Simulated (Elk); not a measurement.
A self-consistent single point of InP (F-43m, 2 atoms in the cell) with Elk.

Computed with PBEsol, all-electron FP-LAPW, Elk's shipped species files, APW+lo basis with extra local orbitals run with Elk.

```
CELL_PARAMETERS angstrom
      0.00000     2.93500     2.93500
      2.93500     0.00000     2.93500
      2.93500     2.93500     0.00000
ATOMIC_POSITIONS crystal
  In 0.00000 0.00000 0.00000
  P  0.25000 0.25000 0.25000
```

Reference input (self-consistent single point, DFT, PBE, all-electron FP-LAPW, Elk's shipped species files, APW+lo basis with extra local orbitals): xctype = 20; rgkmax = 8; stype = 3; swidth = 0.000734986 Ha; ngridk = 7 7 7; tforce = true; gmaxvr = 18 1/bohr; lmaxapw = 10; lmaxo = 8; nxlo = 2; lorbcnd = true; lradstp = 2. This run's input differs from it in these lines:

```diff
@@ -4,3 +4,3 @@
 xctype
-  20
+  22
```

Output, abridged:

```
│ Self-consistent loop started │
│ Loop number : 1 │
 total energy                :     -6223.83024082
│ Loop number : 2 │
 total energy                :     -6223.89481022
RMS change in Kohn-Sham potential (target) :   0.2534684402     (  0.1000000000E-05)
Absolute change in total energy (target)   :   0.6456939291E-01 (  0.1000000000E-03)
│ Loop number : 3 │
 total energy                :     -6223.74646868
RMS change in Kohn-Sham potential (target) :   0.2393291333     (  0.1000000000E-05)
Absolute change in total energy (target)   :   0.1321991932     (  0.1000000000E-03)
│ Loop number : 4 │
   [... lines left out ...]
Absolute change in total energy (target)   :   0.1054118993E-02 (  0.1000000000E-03)
│ Loop number : 12 │
 total energy                :     -6222.15742228
RMS change in Kohn-Sham potential (target) :   0.5767926401E-06 (  0.1000000000E-05)
Absolute change in total energy (target)   :   0.2725724662E-03 (  0.1000000000E-03)
│ Loop number : 13 │
 total energy                :     -6222.15739979
RMS change in Kohn-Sham potential (target) :   0.3667491593E-06 (  0.1000000000E-05)
Absolute change in total energy (target)   :   0.9063830294E-04 (  0.1000000000E-03)
Convergence targets achieved

│ Loop number : 14 │

Energies :
 Fermi                       :     0.185622172682
 total energy                :     -6222.15736321

Density of states at Fermi energy :   0.1122407521E-04
 (states/Hartree/unit cell)

Estimated indirect band gap :   0.2162486059E-01
 from k-point      1 to k-point      1
Estimated direct band gap   :   0.2162486059E-01
 at k-point      1

Charges :
 core                        :    40.00000000
 valence                     :    24.00000000
 interstitial                :    3.968215057
 muffin-tins (core leakage)
  species :    1 (In)
   atom    1                 :    47.08514360     (  0.3157745174E-03)
  species :    2 (P)
   atom    1                 :    12.94664134     (  0.6810536351E-03)
 total in muffin-tins        :    60.03178494
   [... lines left out ...]
   total force               :     0.00000000    0.00000000    0.00000000
   total magnitude           :     0.00000000
 species :    2 (P)
  atom :    1
   Hellmann-Feynman          :    -0.00000000   -0.00000000    0.00000000
   IBS                       :     0.00000000    0.00000000   -0.00000000
   total force               :    -0.00000000   -0.00000000   -0.00000000
   total magnitude           :     0.00000000
```

The run converged in 14 iterations. The count includes the last loop, which Elk runs after its targets are met. Against the reference run the gap on the mesh goes from 0.684 to 0.588 eV.

The starting cell has typed, rounded lattice constants, without a prior relaxation at this level. Values depend on the basis (sphere radii, cutoffs, local orbitals), which need not be converged.
